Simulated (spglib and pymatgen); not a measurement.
```cif
data_Al3Cu2Eu
_chemical_formula_sum 'Eu1 Al3 Cu2'
_space_group_name_H-M_alt 'P6/mmm'
_space_group_IT_number 191
_space_group_name_Hall '-P 6 2'
_cell_length_a 5.41968
_cell_length_b 5.41968
_cell_length_c 4.07009
_cell_angle_alpha 90.000
_cell_angle_beta 90.000
_cell_angle_gamma 120.000
loop_
_atom_site_label
_atom_site_type_symbol
_atom_site_symmetry_multiplicity
_atom_site_Wyckoff_symbol
_atom_site_fract_x
_atom_site_fract_y
_atom_site_fract_z
_atom_site_occupancy
Eu1 Eu 1 a 0.00000 0.00000 0.00000 1
Al1 Al 3 g 0.50000 0.50000 0.50000 1
Cu1 Cu 2 c 0.33333 0.66667 0.00000 1
```

Problem. Decompose the zone-centre vibrations into irreducible representations and say which are IR or Raman active.

Solution. Point group 6/mmm, 6 atoms in the primitive cell, 18 modes. Γ = B1g + E2g + 3A2u + B1u + B2u + 4E1u + E2u. Acoustic: A2u + E1u. IR active: 2A2u + 3E1u. Raman active: E2g. Silent: B1g + B1u + B2u + E2u. (Labels as in phonopy's character tables, standard setting.)

Structure: Materials Project mp-1025136, relaxed with DFT. Analysis: spglib and pymatgen, 0.01 Å.
